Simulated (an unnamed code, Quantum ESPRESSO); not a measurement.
# Work function of Re(0001), 4 layers, one monolayer of Br on top sites, part 2 of 5

Wanted: work functions and the surface dipole of Re(0001), 4 layers, one monolayer of Br on top sites at several levels, with their cost.

Quantum ESPRESSO 7.5; plane-wave DFT, PBE, GBRV ultrasoft pseudopotentials; geometry and cross-check by the unnamed code with PAW datasets.

So far. Step 2 (Geometry from the unnamed code): The relaxation lowers the energy by 19 meV an atom. Held were the atoms numbered 1 and 2; the forces quoted are those on the free ones.

## Step 3: Self-consistent run

A dipole correction (tefield, dipfield, eamp = 0) lets each face keep its own vacuum level; its ramp sits in the vacuum at emaxpos, and symmetry is switched off.

Level of this step: plane-wave DFT, PBE, GBRV ultrasoft pseudopotentials (Quantum ESPRESSO 7.5).

scf.in

```
&control
  prefix = 'scf'
  outdir = './out'
  pseudo_dir = './pseudo'
  calculation = 'scf'
  tprnfor = .true.
  tefield = .true.
  dipfield = .true.
/
&system
  ibrav = 0
  nat = 5
  ntyp = 2
  ecutwfc = 40
  ecutrho = 200
  occupations = 'smearing'
  smearing = 'mv'
  degauss = 0.02
  edir = 3
  emaxpos = 0.97
  eopreg = 0.04
  eamp = 0.0
/
&electrons
  conv_thr = 1e-07
  mixing_beta = 0.4
  electron_maxstep = 120
  mixing_mode = 'local-TF'
/
ATOMIC_SPECIES
  Re  186.2070  re_pbe_v1.2.uspp.F.UPF
  Br  79.9040  br_pbe_v1.4.uspp.F.UPF
CELL_PARAMETERS angstrom
  2.75999999997399 0.00000000000000 0.00000000000000
  1.37999999998699 2.39023011442253 0.00000000000000
  0.00000000000000 0.00000000000000 25.68610000000000
ATOMIC_POSITIONS crystal
  Re  0.666666666667 0.666666666667 0.323131966300
  Re  0.000000000000 0.000000000000 0.409898739000
  Re  0.666666666667 0.666666666667 0.499734835026
  Re  -0.000000000000 0.000000000000 0.582980654765
  Br  -0.000000000000 0.000000000000 0.683808570780
K_POINTS automatic
  12 12 1 0 0 0
```

Run with:

```console
$ OMP_NUM_THREADS=1 mpirun -n 4 pw.x -nk 4 -in scf.in > scf.out
```

What it wrote:

```text
Program PWSCF v.7.5 starts
[citation notice left out]

     Parallel version (MPI & OpenMP), running on       4 processor cores
     Number of MPI processes:                 4
     Threads/MPI process:                     1

     MPI processes distributed on     1 nodes
[...]
Current dimensions of program PWSCF are:
     Max number of different atomic species (ntypx) = 10
     Max number of k-points (npk) =  40000
     Max angular momentum in pseudopotentials (lmaxx) =  4
     Presently no symmetry can be used with electric field

     K-points division:     npool     =       4
     Subspace diagonalization in iterative solution of the eigenvalue problem:
     a serial algorithm will be used

     G-vector sticks info
     --------------------
     sticks:   dense  smooth     PW     G-vecs:    dense   smooth      PW
     Sum         379     301    109                54729    39195    7951

     Using Slab Decomposition

     bravais-lattice index     =            0
     lattice parameter (alat)  =       5.2156  a.u.
     unit-cell volume          =    1143.5195 (a.u.)^3
     number of atoms/cell      =            5
     number of atomic types    =            2
     number of electrons       =        67.00
     number of Kohn-Sham states=           41
     kinetic-energy cutoff     =      40.0000  Ry
     charge density cutoff     =     200.0000  Ry
     scf convergence threshold =      1.0E-07
     mixing beta               =       0.4000
     number of iterations used =            8  local-TF  mixing
     Exchange-correlation=  SLA  PW   PBX  PBC
                           (   1   4   3   4   0   0   0)

     celldm(1)=   5.215644  celldm(2)=   0.000000  celldm(3)=   0.000000
     celldm(4)=   0.000000  celldm(5)=   0.000000  celldm(6)=   0.000000

     crystal axes: (cart. coord. in units of alat)
               a(1) = (   1.000000   0.000000   0.000000 )
               a(2) = (   0.500000   0.866025   0.000000 )
               a(3) = (   0.000000   0.000000   9.306558 )

     reciprocal axes: (cart. coord. in units 2 pi/alat)
               b(1) = (  1.000000 -0.577350  0.000000 )
               b(2) = (  0.000000  1.154701  0.000000 )
               b(3) = (  0.000000  0.000000  0.107451 )

     PseudoPot. # 1 for Re read from file:
     ./pseudo/re_pbe_v1.2.uspp.F.UPF
     Pseudo is Ultrasoft + core correction, Zval = 15.0
     Generated by new atomic code, or converted to UPF format
     Using radial grid of  981 points,  8 beta functions with:
                l(1) =   0
                l(2) =   0
                l(3) =   1
                l(4) =   1
                l(5) =   2
                l(6) =   2
                l(7) =   3
                l(8) =   3
     Q(r) pseudized with  8 coefficients,  rinner =    1.150   1.150   1.150
                                                       1.150   1.150   1.150
                                                       1.150

     PseudoPot. # 2 for Br read from file:
     ./pseudo/br_pbe_v1.4.uspp.F.UPF
     Pseudo is Ultrasoft + core correction, Zval =  7.0
     Generated by new atomic code, or converted to UPF format
     Using radial grid of  879 points,  6 beta functions with:
                l(1) =   0
                l(2) =   0
                l(3) =   1
                l(4) =   1
                l(5) =   2
                l(6) =   2
     Q(r) pseudized with  8 coefficients,  rinner =    1.100   1.100   1.100
                                                       1.100   1.100

     atomic species   valence    mass     pseudopotential
     Re               15.00   186.20700     Re( 1.00)
     Br                7.00    79.90400     Br( 1.00)

     No symmetry found

   Cartesian axes

     site n.     atom                  positions (alat units)
         1        Re     tau(   1) = (   1.0000000   0.5773503   3.0072464  )
         2        Re     tau(   2) = (   0.0000000   0.0000000   3.8147464  )
         3        Re     tau(   3) = (   1.0000000   0.5773503   4.6508112  )
         4        Re     tau(   4) = (   0.0000000   0.0000000   5.4255433  )
         5        Br     tau(   5) = (   0.0000000   0.0000000   6.3639041  )

     number of k points=    74  Marzari-Vanderbilt smearing, width (Ry)=  0.0200
                       cart. coord. in units 2pi/alat
        k(    1) = (   0.0000000   0.0000000   0.0000000), wk =   0.0138889
        k(    2) = (   0.0000000   0.0962250   0.0000000), wk =   0.0277778
        k(    3) = (   0.0000000   0.1924501   0.0000000), wk =   0.0277778
        k(    4) = (   0.0000000   0.2886751   0.0000000), wk =   0.0277778
        k(    5) = (   0.0000000   0.3849002   0.0000000), wk =   0.0277778
        k(    6) = (   0.0000000   0.4811252   0.0000000), wk =   0.0277778
        k(    7) = (   0.0000000  -0.5773503   0.0000000), wk =   0.0138889
        k(    8) = (   0.0833333  -0.0481125   0.0000000), wk =   0.0277778
        k(    9) = (   0.0833333   0.0481125   0.0000000), wk =   0.0277778
        k(   10) = (   0.0833333   0.1443376   0.0000000), wk =   0.0277778
[...]
k(   74) = (  -0.5000000  -0.2886751   0.0000000), wk =   0.0138889

     Dense  grid:    54729 G-vectors     FFT dimensions: (  24,  24, 225)

     Smooth grid:    39195 G-vectors     FFT dimensions: (  24,  24, 200)

     Initial potential from superposition of free atoms

     starting charge      64.9998, renormalised to      67.0000

     negative rho (up, down):  5.188E-01 0.000E+00

     Adding external electric field

     Computed dipole along edir(3) :
        Dipole               -2.4033 Ry au,         -6.1085 Debye
        Dipole field         -0.0264 Ry au,

        Potential amp.        2.4613 Ry
        Total length         46.5981 bohr

     Starting wfcs are   56 randomized atomic wfcs

     Self-consistent Calculation

     iteration #  1     ecut=    40.00 Ry     beta= 0.40
     Davidson diagonalization with overlap
     ethr =  1.00E-02,  avg # of iterations = 10.1

     negative rho (up, down):  6.493E-01 0.000E+00

     Adding external electric field

     Computed dipole along edir(3) :
        Dipole                4.0173 Ry au,         10.2109 Debye
        Dipole field          0.0441 Ry au,

        Potential amp.       -4.1143 Ry
        Total length         46.5981 bohr

[...]
total energy              =    -809.43952186 Ry
     estimated scf accuracy    <       3.18134558 Ry

[...]
iteration # 28     ecut=    40.00 Ry     beta= 0.40
[...]
negative rho (up, down):  5.285E-01 0.000E+00

[...]
Dipole                0.0604 Ry au,          0.1536 Debye
[...]
total energy              =    -809.29603578 Ry
     estimated scf accuracy    <       0.00012792 Ry

     iteration # 29     ecut=    40.00 Ry     beta= 0.40
[...]
negative rho (up, down):  5.286E-01 0.000E+00

[...]
Dipole                0.0646 Ry au,          0.1641 Debye
[...]
total energy              =    -809.29604614 Ry
     estimated scf accuracy    <       0.00043745 Ry

     iteration # 30     ecut=    40.00 Ry     beta= 0.40
[...]
negative rho (up, down):  5.288E-01 0.000E+00

[...]
Dipole                0.0660 Ry au,          0.1678 Debye
[...]
total energy              =    -809.29605094 Ry
     estimated scf accuracy    <       0.00003334 Ry

     iteration # 31     ecut=    40.00 Ry     beta= 0.40
[...]
negative rho (up, down):  5.287E-01 0.000E+00

[...]
Dipole                0.0659 Ry au,          0.1674 Debye
[...]
total energy              =    -809.29605147 Ry
     estimated scf accuracy    <       0.00001009 Ry

     iteration # 32     ecut=    40.00 Ry     beta= 0.40
[...]
negative rho (up, down):  5.287E-01 0.000E+00

[...]
Dipole                0.0669 Ry au,          0.1700 Debye
[...]
total energy              =    -809.29605143 Ry
     estimated scf accuracy    <       0.00002273 Ry

     iteration # 33     ecut=    40.00 Ry     beta= 0.40
[...]
negative rho (up, down):  5.286E-01 0.000E+00

[...]
Dipole                0.0669 Ry au,          0.1701 Debye
[...]
total energy              =    -809.29605187 Ry
     estimated scf accuracy    <       0.00000962 Ry

     iteration # 34     ecut=    40.00 Ry     beta= 0.40
[...]
negative rho (up, down):  5.286E-01 0.000E+00

[...]
Dipole                0.0670 Ry au,          0.1704 Debye
[...]
total energy              =    -809.29605192 Ry
     estimated scf accuracy    <       0.00000060 Ry

     iteration # 35     ecut=    40.00 Ry     beta= 0.40
[...]
negative rho (up, down):  5.287E-01 0.000E+00

[...]
Dipole                0.0679 Ry au,          0.1726 Debye
[...]
End of self-consistent calculation

          k = 0.0000 0.0000 0.0000 (  4813 PWs)   bands (ev):

   -72.8198 -72.7357 -72.6913 -72.6041 -35.1341 -34.9018 -34.4378 -34.1884
   -34.1884 -34.1057 -34.0694 -34.0694 -34.0326 -34.0326 -33.9435 -33.9435
   -11.4569  -2.2083  -1.0704   0.1176   0.5964   1.0143   5.0363   5.1130
     5.4852   5.4852   5.5748   5.5748   5.9746   5.9815   5.9815   6.2212
     6.2212   7.2441   7.9274   7.9274   8.7089   8.7089   9.3142   9.3142
     9.4646

          k = 0.0000 0.0962 0.0000 (  4881 PWs)   bands (ev):

   -72.8141 -72.7314 -72.6853 -72.6005 -35.1130 -34.8928 -34.4530 -34.2424
   -34.2054 -34.1613 -34.1059 -34.0871 -34.0640 -34.0455 -33.9975 -33.9544
   -11.3104  -1.9326  -0.8191   0.3556   0.8791   1.2102   4.7479   4.9759
     5.1739   5.3949   5.7055   5.7929   5.7933   5.9438   6.1518   6.1944
     6.4336   6.8860   7.5642   7.7904   8.1946   8.5551   8.8772   9.1651
     9.4222

          k = 0.0000 0.1925 0.0000 (  4905 PWs)   bands (ev):

   -72.7983 -72.7196 -72.6685 -72.5909 -35.0542 -34.8747 -34.5280 -34.3790
   -34.3013 -34.2513 -34.2400 -34.1628 -34.1340 -34.0805 -34.0703 -33.9848
   -10.8797  -1.1742  -0.1617   0.9411   1.6029   1.7774   4.0713   4.5029
     4.5635   5.0672   5.1713   5.5938   5.9181   6.2177   6.2376   6.3543
     6.5975   6.7228   7.0068   7.4269   7.7057   8.1840   8.6115   8.9027
     9.7020

          k = 0.0000 0.2887 0.0000 (  4893 PWs)   bands (ev):

   -72.7766 -72.7038 -72.6448 -72.5785 -34.9749 -34.8847 -34.6979 -34.5677
   -34.4723 -34.3942 -34.3128 -34.2803 -34.1961 -34.1284 -34.1098 -34.0274
   -10.1966  -0.1598   0.6133   1.5131   2.1470   2.3769   3.2649   3.5019
     4.0810   4.1946   4.8359   5.1414   5.6454   5.9291   6.2909   6.3841
     6.7785   7.3816   7.5956   7.7257   8.0748   8.5626   8.8454   9.0339
    10.0724

          k = 0.0000 0.3849 0.0000 (  4907 PWs)   bands (ev):

   -72.7545 -72.6884 -72.6196 -72.5674 -34.9842 -34.9349 -34.8640 -34.7626
   -34.6143 -34.4865 -34.3731 -34.3262 -34.2565 -34.1763 -34.1578 -34.0708
    -9.3415   0.6609   1.0801   1.2066   1.7429   1.9797   2.4650   3.0537
     3.5346   3.9839   5.3879   5.5989   5.9016   5.9583   6.3714   6.6652
     6.7829   7.2119   8.5526   8.5789   9.3305   9.5055   9.7533   9.8886
    10.3432

          k = 0.0000 0.4811 0.0000 (  4913 PWs)   bands (ev):

   -72.7380 -72.6773 -72.5995 -72.5609 -35.1091 -35.0418 -34.9348 -34.8925
   -34.6377 -34.4875 -34.4166 -34.3539 -34.2998 -34.2113 -34.2073 -34.1028
    -8.5140  -0.4594   0.9674   1.1098   1.5140   1.8337   2.5923   2.7571
     3.3497   3.8332   5.1895   5.6978   6.2297   6.4013   6.5393   7.0401
     7.4410   8.1581   8.9137   9.5965  10.4325  10.7277  10.8120  10.9620
    11.1366

[...]
the Fermi energy is     7.0948 ev

!    total energy              =    -809.29605192 Ry
     estimated scf accuracy    <       0.00000002 Ry
     smearing contrib. (-TS)   =       0.00229172 Ry
     internal energy E=F+TS    =    -809.29834364 Ry

     The total energy is F=E-TS. E is the sum of the following terms:
     one-electron contribution =   -6981.63908535 Ry
     hartree contribution      =    3497.96965574 Ry
     xc contribution           =    -236.41867046 Ry
     ewald contribution        =    2910.78970575 Ry
     electric field correction =       0.00005069 Ry

     convergence has been achieved in  35 iterations

     negative rho (up, down):  5.287E-01 0.000E+00

     Forces acting on atoms (cartesian axes, Ry/au):

     atom    1 type  1   force =     0.00000079    0.00000058    0.04458208
     atom    2 type  1   force =    -0.00000023    0.00000059   -0.04311230
     atom    3 type  1   force =     0.00000044   -0.00000051   -0.00356836
     atom    4 type  1   force =    -0.00000065   -0.00000065    0.00218704
     atom    5 type  2   force =    -0.00000035   -0.00000001   -0.00008846

     Total force =     0.062159     Total SCF correction =     0.001357

[...]
=------------------------------------------------------------------------------=
   JOB DONE.
=------------------------------------------------------------------------------=
[key lines of the parts left out:]
Dipole field          0.0007 Ry au,
```

Numbers from this step:

```
free energy             : -11011.0337 eV
Fermi energy            : 7.095 eV
dipole along the normal : 0.03593 e·Å
```

The run needed 35 iterations to bring the estimated error under 1e-07 Ry; the largest force on any atom, held or free, is 1.15 eV/Å.

## Step 4: Potential by pp.x

The vacuum level is read from the electrostatic potential (plot_num = 11), averaged over planes.

pot.in

```
&inputpp
  prefix = 'scf'
  outdir = './out'
  filplot = 'pot.dat'
  plot_num = 11
/
```

Run with:

```console
$ OMP_NUM_THREADS=1 mpirun -n 4 pp.x -in pot.in > pot.out
```

What it wrote:

```text
[banner, memory and clock lines left out]
Program POST-PROC v.7.5 starts

          URL

     ./out/scf.save/

     IMPORTANT: XC functional enforced from input :
     Exchange-correlation= PBE
                           (   1   4   3   4   0   0   0)
     Any further DFT definition will be discarded
     Please, verify this is what you really want

     negative rho (up, down):  5.287E-01 0.000E+00

     Adding external electric field

     Computed dipole along edir(3) :
        Dipole                0.0679 Ry au,          0.1726 Debye
        Dipole field          0.0007 Ry au,

        Potential amp.       -0.0696 Ry
        Total length         46.5981 bohr

     Calling punch_plot, plot_num =  11

     Adding external electric field

     Computed dipole along edir(3) :
        Dipole                0.0679 Ry au,          0.1726 Debye
        Dipole field          0.0007 Ry au,

        Potential amp.       -0.0696 Ry
        Total length         46.5981 bohr

     Writing data to file  pot.dat
     Message from routine chdens:
     namelist plot not found or invalid, exiting
```

Read from the output:

```
slope of the potential above                                          : 9.56e-6 eV/Å
upper vacuum line continued to the top atoms, over the Fermi level    : 4.105 eV
work function of the lower face                                       : 5.091 eV
slope of the potential below                                          : -3.09e-4 eV/Å
lower vacuum line continued to the bottom atoms, over the Fermi level : 5.089 eV
```

The potential energy, planar mean oscillates, so the rows of the table below give means over windows of 2.28 Å about each position, cut where the curve ends. Its maxima inside the range that stand out by 2 % of the span (Å: eV): 9.4: -2.12, 11.6: -1.50, 13.9: -2.99, 16.3: 1.12, 17.6: 9.89. Its minima: 8.4: -14.4, 10.4: -14.6, 13.0: -14.5, 14.8: -14.4, 17.0: -6.60, 18.2: -6.26.

Electrostatic potential energy of an electron, with the sawtooth; zero at the Fermi level. The potential energy, planar mean by z; means over each step:

```csv
z (Å),"potential energy, planar mean (eV)"
1.14,5.08
3.42,5.09
5.70,4.75
7.98,-8.48
10.26,-9.63
12.54,-9.40
14.82,-9.64
17.10,0.167
19.38,2.85
21.66,4.10
23.94,4.11
```

Electrostatic potential energy in the ca plane at fractional y = 0.000, with atoms of Re and Br within 0.2 Å of it. With pseudopotentials it is smooth inside the atoms' cores, unlike the true potential.

Ten even steps from '0' (-34 eV) to '9' (4 eV), each cell a mean:
```
88883043058888885034037639964899999999999999
67886100268876786200168843437999999999999999
34688644688643578644689986678999999999999999
12588877888521378877899998899999999999999999
23688766788632478766789987789999999999999999
56787311478765687411378863347999999999999999
88884021058888885012047737845899999999999999
88973076048988884067127649974899999999999999
```
Columns run along c (16.0 Å, from fractional 0.32 to 0.94 of the cell; values clipped at the 3rd and 97th percentile), rows up along a (2.8 Å). Atoms in or near the plane, at fractional coordinates: Re at (0.41, 0.00), Re at (0.58, 0.00), Br at (0.68, 0.00).

The vacuum is flat to 0.3 meV/Å, so its level is well defined. Inside the slab the curve depends on the local part of the pseudopotentials; only the vacuum level has a meaning of its own.

## Step 5: Planar and running averages

average.x takes the planar mean and smooths it over a window of one repeat.

avg.in

```
1
pot.dat
1.0
461
3
4.2116326140
```

Run with:

```console
$ OMP_NUM_THREADS=1 average.x < avg.in > avg.out
```

What it wrote:

```text
[banner, memory and clock lines left out]
Program AVERAGE v.7.5 starts

          URL

     Reading header from file  pot.dat
     Reading data from file  pot.dat
     Output written to file avg.dat

[...]
```

The potential energy (planar mean) oscillates, so the rows of the table below give means over windows of 2.26 Å about each position, cut where the curve ends. Its maxima inside the range that stand out by 2 % of the span (Å: eV): 9.4: -2.03, 11.7: -1.46, 13.9: -3.00, 16.4: 1.13, 17.6: 9.89. Its minima: 8.5: -14.4, 10.4: -14.6, 13.0: -14.5, 14.8: -14.4, 17.0: -6.32, 18.1: -6.31.

Electrostatic potential energy of an electron, with the sawtooth; zero at the Fermi level; window 2.2287 Å. Potential energy against z; means over each step:

```csv
z (Å),planar mean (eV),running mean (eV)
1.13,5.08,5.01
3.39,5.09,5.09
5.65,4.79,4.28
7.91,-8.25,-6.79
10.17,-9.72,-9.64
12.43,-9.38,-9.53
14.69,-9.88,-9.51
16.95,0.392,-1.34
19.21,2.16,2.67
21.47,4.10,4.10
23.73,4.10,4.14
```

Where the running mean is not flat inside, average.x's window, rounded to the grid, doesn't match the spacings there.

[end of part 2 of 5]

[Logs are printed without paths, hosts, clocks, repeated set-up lines and the standing remarks that a program may print on its own settings, such as how far it seeks lower states.]

[Hosts, paths, dates, database ids (printed as entryN), source tags and the programs' standing remarks are cut or masked in the printed files.]

[Maps of the electrostatic potential energy from the unnamed code leave out the sawtooth potential of an applied field or a dipole correction, so their vacuum need not be flat; planar profiles and work functions include it.]
